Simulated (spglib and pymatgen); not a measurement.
Film: Y(AlGe)2, P-3m1 (No. 164), a = b = 4.2909 Å, c = 6.6215 Å, α = β = 90.00°, γ = 120.00°.

Substrate: CaF2, Fm-3m (No. 225), a = b = c = 5.5160 Å, α = β = γ = 90.00°; face (111).

Q: Find a small coincidence cell for low-index faces of Y(AlGe)2 on CaF2 (111), and its misfit.

A: One answer among several that fit: lattice matching after Zur and McGill, cells up to 250 Å², about 3 % in length and 1 % in angle, strain as put on the film; geometry alone, chemistry at the interface ignored.

```csv
film face,film meshes,substrate meshes,area (Å²),side 1 (Å),side 2 (Å),angle (°),strain 1 (%),strain 2 (%)
(001),7,9,118.6,11.70,11.70,60.0,+3.1,+3.1
(100),8,18,237.2,6.76,35.10,90.0,+2.0,+2.3
(110),none,–,–,–,–,–,–,–
(012),none,–,–,–,–,–,–,–
```

CaF2: Structure: Materials Project mp-2741, relaxed with DFT.

Structure: Materials Project mp-10521, relaxed with DFT. Analysis: spglib and pymatgen, 0.01 Å.
